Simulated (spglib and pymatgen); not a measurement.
```yaml
crystal:
  lattice:
    - [-1.95199, 1.95199, 4.26365]
    - [1.95199, -1.95199, 4.26365]
    - [1.95199, 1.95199, -4.26365]
  atoms:
    - { symbol: Ti, position: [0.75000, 0.25000, 0.50000] }
    - { symbol: Ti, position: [0.25000, 0.75000, 0.50000] }
    - { symbol: Ti, position: [0.50000, 0.50000, 0.00000] }
    - { symbol: Ga, position: [0.00000, 0.00000, 0.00000] }
```

Task: Compute the reciprocal basis b1, b2, b3 (a_i·b_j = 2π δ_ij).

Result: rows in 1/Å:
```
0.0000  1.6094  0.7368
1.6094  0.0000  0.7368
1.6094  1.6094  0.0000
```

Zone volume 3.817 Å⁻³.

Task: How many irreducible k-points remain of a Γ-centred 12×12×12 mesh, with time reversal?

Result: 163 of 1728.

Structure: Materials Project mp-972069, relaxed with DFT. Worked out with spglib and pymatgen to 0.01 Å.
